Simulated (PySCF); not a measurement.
Isomers of C2H2O2. All species are isolated molecules in the gas phase. One relaxed conformer stands for each flexible species; it need not be the lowest. Strings in code marks are SMILES.

Level of theory: r2SCAN-D4/def2-TZVP (PySCF). Excitations are Tamm–Dancoff values on a coarser integration grid. The basis has no diffuse functions, so Rydberg states are missing or too high.

```json
[
 {"species": "`C1C(=O)O1`", "T1 excitation (TDA) (eV)": "?", "S1 oscillator strength": "?", "HOMO–LUMO gap (eV)": "6.05"},
 {"species": "`O=C=CO`", "T1 excitation (TDA) (eV)": "2.69", "S1 oscillator strength": "0.001", "HOMO–LUMO gap (eV)": "3.24"},
 {"species": "`O=CC=O` (O–C–C–O torsion 180°)", "T1 excitation (TDA) (eV)": "1.86", "S1 oscillator strength": "0.000", "HOMO–LUMO gap (eV)": "2.40"}
]
```

Problem. Some entries are withheld; supply them.

Solution. 
- `C1C(=O)O1`, T1 excitation (TDA) (eV): 5.49
- `C1C(=O)O1`, S1 oscillator strength: 0.002
